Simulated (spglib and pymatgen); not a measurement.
Total pair distribution g(r) of the ideal crystal, all pairs weighted alike, broadened by a Gaussian of σ = 0.08 Å:

```tsv
r (Å)	g(r)
2.0	0.00
2.1	0.02
2.2	0.46
2.3	2.24
2.4	2.27
2.5	0.48
2.6	0.02
2.7	0.00
2.8	0.04
2.9	0.81
3.0	3.84
3.1	5.37
3.2	2.40
3.3	0.32
3.4	0.04
3.5	0.09
3.6	0.07
3.7	0.03
3.8	0.19
3.9	0.92
4.0	2.42
4.1	2.48
4.2	0.84
4.3	0.32
4.4	0.46
4.5	0.54
4.6	1.02
4.7	1.26
4.8	0.74
4.9	0.54
5.0	1.18
5.1	1.59
5.2	1.21
5.3	0.36
5.4	0.14
5.5	0.52
5.6	1.26
5.7	1.99
5.8	1.16
5.9	0.47
6.0	0.23
```

Task: Pick the candidate that matches the pair distribution.
(A) Tb5(SiSb)2, Cmce (No. 64), a = 15.1497 Å, b = 7.8761 Å, c = 7.9030 Å, α = β = γ = 90.00°
(B) Tb2Si3Rh, P6₃/mmc (No. 194), a = b = 8.1432 Å, c = 7.9774 Å, α = β = 90.00°, γ = 120.00°
(C) Tb2Co3Si5, C2/c (No. 15), a = 10.8181 Å, b = 11.4804 Å, c = 5.5267 Å, α = γ = 90.00°, β = 118.69°
(D) Tb2Si5Ni3, Ibam (No. 72), a = 9.5401 Å, b = 11.0716 Å, c = 5.6454 Å, α = β = γ = 90.00°

Result: B, Tb2Si3Rh, P6₃/mmc (No. 194), a = b = 8.1432 Å, c = 7.9774 Å, α = β = 90.00°, γ = 120.00°

Other candidates: Tb2Si5Ni3, DFT-relaxed, Materials Project mp-15204; Tb5(SiSb)2, DFT-relaxed, Materials Project mp-1208415; Tb2Co3Si5, DFT-relaxed, Materials Project mp-10318.

Structure: Materials Project mp-17036, relaxed with DFT. Analysis: spglib and pymatgen, 0.01 Å.
